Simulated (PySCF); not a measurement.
Gas-phase reaction: 2 AlCl2F + 3 AlF2 ⇌ 4 AlClF2 + Al

Method: PySCF energies plus ideal-gas RRHO corrections (1 bar). 'Table' is the NASA 1993 thermochemical table (part measured, part estimated). After a fit of one offset per element over all species, the range-separated, M06-2X, PBE0/def2-QZVP and CCSD(T)/def2-TZVPP enthalpies, where run, lie to one side of the table for AlF2 (+60 kJ/mol): a fault of the table's entry, another state or a shared error of the levels is possible; this was not checked at source. † marks an energy on the PBE0/def2-TZVP geometry and frequencies; other levels use their own. CCSD(T) freezes the core. Open shells (unrestricted): AlF2 (multiplicity 2), Al (multiplicity 2); the rest are closed-shell singlets. Spin-orbit splitting is ignored; it lowers the true energy and changes the entropy of Al. B3LYP is the form with VWN-RPA correlation. For this reaction the table lies outside the span of B3LYP, CCSD(T), M06-2X, MP2, PBE0, r2SCAN, ωB97M-V, ωB97X-V in their largest bases here; which side is off was not settled. CCSD(T) isn't extrapolated to the basis-set limit. The table's entry may be an old estimate for AlCl2F, AlF2, AlClF2 (not checked at source).

```tsv
level	ΔH°(298 K), kJ
table	-1.7
B3LYP/def2-TZVP†	-158.6
BLYP/def2-TZVP†	…
CCSD(T)/def2-SVP†	-205.0
HF/def2-TZVP†	…
PBE/def2-SVP	…
r2SCAN/def2-TZVP†	-131.8
ωB97M-V/def2-TZVP†	…
```

Problem. Complete the blanks.

Solution. 
- BLYP/def2-TZVP†, ΔH°(298 K), kJ: -146.2
- HF/def2-TZVP†, ΔH°(298 K), kJ: -123.2
- PBE/def2-SVP, ΔH°(298 K), kJ: -150.4
- ωB97M-V/def2-TZVP†, ΔH°(298 K), kJ: -191.6
